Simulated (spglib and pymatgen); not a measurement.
```cif
data_C16Nb48Ni48
_chemical_formula_sum 'Nb48 Ni48 C16'
_space_group_name_H-M_alt 'Fd-3m :1'
_space_group_IT_number 227
_space_group_name_Hall 'F 4d 2 3 -1d'
_cell_length_a 11.39906
_cell_length_b 11.39906
_cell_length_c 11.39906
_cell_angle_alpha 90.000
_cell_angle_beta 90.000
_cell_angle_gamma 90.000
loop_
_atom_site_label
_atom_site_type_symbol
_atom_site_symmetry_multiplicity
_atom_site_Wyckoff_symbol
_atom_site_fract_x
_atom_site_fract_y
_atom_site_fract_z
_atom_site_occupancy
Nb1 Nb 48 f 0.00000 0.00000 0.30442 1
Ni1 Ni 16 c 0.12500 0.12500 0.12500 1
Ni2 Ni 32 e 0.33021 0.33021 0.33021 1
C1 C 16 d 0.62500 0.62500 0.62500 1
```

Q: Decompose the zone-centre vibrations into irreducible representations and say which are IR or Raman active.

A: Point group m-3m, 28 atoms in the primitive cell, 84 modes. Γ = 2A1g + 2Eg + 3T1g + 5T2g + 4A2u + 4Eu + 9T1u + 5T2u. Acoustic: T1u. IR active: 8T1u. Raman active: 2A1g + 2Eg + 5T2g. Silent: 3T1g + 4A2u + 4Eu + 5T2u. (Labels as in phonopy's character tables, standard setting.)

Q: Can this crystal be polar, piezoelectric or chiral, and how many independent tensor components has it?

A: 
| Item | Value |
|---|---|
| Point group | m-3m |
| Centre of inversion | yes |
| Chiral (Sohncke) group | no |
| Spontaneous polarisation | forbidden |
| Dielectric tensor | 1 independent; non-zero ε11, ε22, ε33 |
| Piezoelectric tensor | all zero |
| Elastic tensor | 3 independent; non-zero C11, C12, C13, C22, C23, C33, C44, C55, C66 |

(Cartesian frame: a along x, b in the xy plane; Voigt indices.)

The structure is the DFT-relaxed one (GGA, GGA+U or r2SCAN) of Materials Project entry mp-1194349. Worked out with spglib and pymatgen to 0.01 Å.
